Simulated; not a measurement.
## Refining one setting for a (001) slab of ScBr3 (parent structure as set up here; 4 atoms in the cell)

```xyz
4
Lattice="5.0990 0.0000 0.0000 0.0000 5.0990 0.0000 0.0000 0.0000 12.5495" Properties=species:S:1:pos:R:3 pbc="T T T"
Sc    -0.0021     0.0454     7.5753
Br     2.5131    -0.0332     7.5009
Br     0.0020    -0.0175     4.9880
Br     0.0365     2.5547     7.5842
```

Computed with LDA (PW92), default PAW files made with PBE (plane waves).

The starting cell was generated: these elements placed on a structure prototype, without a prior relaxation; it need not be a known phase or ordering of this composition. The slab is cut from that crystal, and its faces are unrelaxed. Its atoms were displaced at random. Spin polarisation is off, though cut faces can carry moments; a gap of a slab can lie between surface states. In the base run, forces exceed 1 eV/Å.

Held fixed: basis.ecutwfc = 420 eV; kpoints.mp_grid.grid = 4 4 1; hamiltonian.xc = lda; hamiltonian.pseudopotentials = {kind: paw} (the program's default PAW files); scf.occupations.method = methfessel_paxton; scf.occupations.width = 0.1 eV; efield.axis = 3; efield.dipole_correction = true.

ΔF is the free energy per atom less that of the last row (28.0).

```csv
vacuum between outermost atoms (Å),ΔF (meV/atom),largest force (eV/Å),gap on the mesh (eV),plane waves,iterations
6.0,5.4,2.823,1.503,4373,9
8.0,0.36,2.752,1.513,5379,8
10.0,0.06,2.747,1.513,6337,9
12.0,0.03,2.747,1.513,7393,9
15.0,0.03,2.747,1.513,8915,9
18.0,0.02,2.747,1.513,10477,9
22.0,0.01,2.746,1.513,12451,9
28.0,0.00,2.746,1.513,15511,8
```

Energy within 5 meV/atom of the last row: from vacuum between outermost atoms (Å) = 8.0 on; the one before it is off by 5.4 meV/atom.

Largest force within 0.02 eV/Å of the last row: from vacuum between outermost atoms (Å) = 8.0 on; the one before it is off by 0.076 eV/Å. The value it settles on is 2.746 eV/Å at this level of theory and with the other settings as held.

Gaps are taken between levels on the mesh.

Left out of this page: 3 runs of the series unsound by tests on forces, stress, charge or solver warnings; 1 run of the series outside the window shown, repeating another row's setting, or not comparable.

Keys are those of the program.
